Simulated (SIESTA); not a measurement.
What a tighter setting buys: kgrid.MonkhorstPack, TeH6O6 (P1, 13 atoms in the cell)

Cell: a = 5.5675 Å, b = 5.5828 Å, c = 5.6987 Å, α = 92.19°, β = 118.30°, γ = 117.15°.

Method: GGA PBEsol, numerical atomic orbitals DZP, PseudoDojo PBEsol standard norm-conserving potentials (rewritten from UPF to PSML) in SIESTA.

Base settings: XC.functional = GGA; XC.authors = PBEsol; potentials = PseudoDojo PBEsol standard; PAO.BasisSize = DZP; PAO.EnergyShift = 0.01 Ry; MeshCutoff = 350 Ry; kgrid.MonkhorstPack = 7 6 6; OccupationFunction = FD; ElectronicTemperature = 10 K; MaxSCFIterations = 150.

Misses are taken against the tightest run, 20 17 17, which need not be fully converged itself. The energy is the free energy per atom.

Core times come from one kind of shared machine and are given to one figure; runs under 30 s give none.

The starting cell comes from a database of computed structures (which also holds hypothetical and non-ambient phases and stackings), without a prior relaxation at this level. Its atoms were displaced at random from the sites of space group no. 1. Values carry the incompleteness of an atom-centred basis. In the base run, with a pressure of about 3 GPa the cell is away from its equilibrium volume at this level. In the base run, forces exceed 1 eV/Å.

| kgrid.MonkhorstPack | energy less reference (meV/atom) | pressure less reference (GPa) | largest difference in the force on any atom (eV/Å) | core time / reference (rough) |
|---|---|---|---|---|
| 1 1 1 | 340.93 | 6.07 | 1.135 | – |
| 2 2 2 | 6.45 | 0.06 | 0.051 | – |
| 3 2 2 | 2.74 | 0.03 | 0.047 | – |
| 3 3 3 | 0.27 | 0.00 | 0.004 | – |
| 4 3 3 | 0.12 | 0.00 | 0.003 | – |
| 5 4 4 | 0.01 | 0.00 | 0.000 | – |
| 6 5 5 | 0.00 | 0.00 | 0.000 | – |
| 7 6 6 | 0.00 | 0.00 | 0.000 | – |
| 8 7 7 | 0.00 | 0.00 | 0.000 | 0.2 |
| 9 8 8 | 0.00 | 0.00 | 0.000 | 0.2 |
| 11 9 9 | 0.00 | 0.00 | 0.000 | 0.2 |
| 13 11 11 | 0.00 | 0.00 | 0.000 | 0.4 |
| 16 14 14 | 0.00 | 0.00 | 0.000 | 0.6 |
| 20 17 17 | 0.00 | 0.00 | 0.000 | 1 |

Coarsest setting among those run that, with all tighter ones, holds the energy within 5 meV/atom of the reference: 3 2 2, off by 2.7 meV/atom; it ran in under 30 s, against roughly 200 s for the reference.

Coarsest setting among those run that, with all tighter ones, holds the energy within 1 meV/atom of the reference: 3 3 3, off by 0.27 meV/atom; it ran in under 30 s, against roughly 200 s for the reference.
